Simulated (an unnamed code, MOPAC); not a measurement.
Process, species as SMILES: n1[nH]ccc1 + 7 [H][H] (H2) → 3 C (CH4) + 2 N (NH3)

Wanted: energy of full hydrogenation (enthalpy at 298 K), in kcal/mol. Conventions: 6-31G* and kin with 6d, 5d where marked; spin-orbit terms left out; dispersion terms only where a functional's name holds one; non-relativistic. Ab initio and DFT rows: single points at B3LYP-D3(BJ) geometries (unnamed code), with unscaled harmonic terms from B3LYP/6-31G* (unnamed code) at its own minima. Semi-empirical rows: MOPAC heats of formation at their own minima for 298 K.

```
species      coefficient  E at PBE/6-31G* (unnamed code), Eh  E at PBE0/def2-TZVPD (unnamed code), Eh  H(298 K) - E, kcal/mol  heat of formation at PM3 (MOPAC), kcal/mol
-----------  -----------  ----------------------------  ---------------------------------  ----------------------  ------------------------------------------
c1cn[nH]c1            -1                    -225.92882                         -226.02824                   47.74                                       48.77
[H][H] (H2)           -7                      -1.16195                           -1.16825                    8.44                                      -13.39
C (CH4)               +3                     -40.44431                          -40.47422                   30.76                                      -13.03
N (NH3)               +2                     -56.46994                          -56.51502                   24.05                                       -3.07
```

Measured values: Active Thermochemical Tables 1.112 (ions: stationary electron), as tabulated in the package chemicals; CRC Handbook, as tabulated in the package chemicals; they hold spin-orbit and core effects, anharmonicity.  Value to compare with, the measured value: -118.1 kcal/mol. 1 Eh = 627.5095 kcal/mol.

**Question.** Work the quantity out at each level, and compare with the measured value.

**Answer.** 
- PBE/6-31G*: the sum of coefficient times E is -0.21034 Eh, or -131.99 kcal/mol; the thermal terms add 33.56. Result: -98.4 kcal/mol. Its error against the measured value is 19.7 kcal/mol.
- PBE0/def2-TZVPD: the sum of coefficient times E is -0.24671 Eh, or -154.81 kcal/mol; the thermal terms add 33.56. Result: -121.3 kcal/mol. Its error against the measured value is -3.2 kcal/mol.
- PM3: the sum of coefficient times heat of formation is -0.27 kcal/mol; it needs no thermal term. Its error against the measured value is 117.8 kcal/mol.
